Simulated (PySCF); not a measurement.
C₂H₂BFO₂.

```xyz
8

O      1.2125    -1.6956     0.0000
C      0.3886    -0.8281     0.0000
C     -1.1658    -0.8458     0.0000
O     -1.2068     0.6190     0.0000
B      0.1443     0.7826     0.0000
F      0.7964     1.9182     0.0000
H     -1.6360    -1.2601    -0.9059
H     -1.6360    -1.2601     0.9059
```

Geometry optimised at B3LYP-D3(BJ)/def2-SVP. The structure was generated by enumeration, and PubChem lists no compound with its InChIKey, so it may never have been made.

Level of theory: PBE/pcSseg-1 in PySCF. Non-relativistic, no solvent.

Computed absolute GIAO shielding of each atom: isotropic value and principal components (ppm):
| atom | σ(iso) | σ11 | σ22 | σ33 | span |
|---|---|---|---|---|---|
| O1 | -488.8 | -1367.1 | -415.8 | 316.5 | 1683.6 |
| C2 | -48.8 | -119.8 | -80.7 | 53.9 | 173.7 |
| C3 | 92.4 | 70.3 | 85.7 | 121.1 | 50.8 |
| O4 | 96.1 | -148.4 | 185.5 | 251.2 | 399.7 |
| B5 | 70.2 | 32.3 | 70.9 | 107.5 | 75.2 |
| F6 | 242.2 | 158.9 | 248.1 | 319.8 | 160.9 |
| H7 | 26.6 | 24.1 | 25.5 | 30.3 | 6.2 |
| H8 | 26.6 | 24.1 | 25.5 | 30.3 | 6.2 |
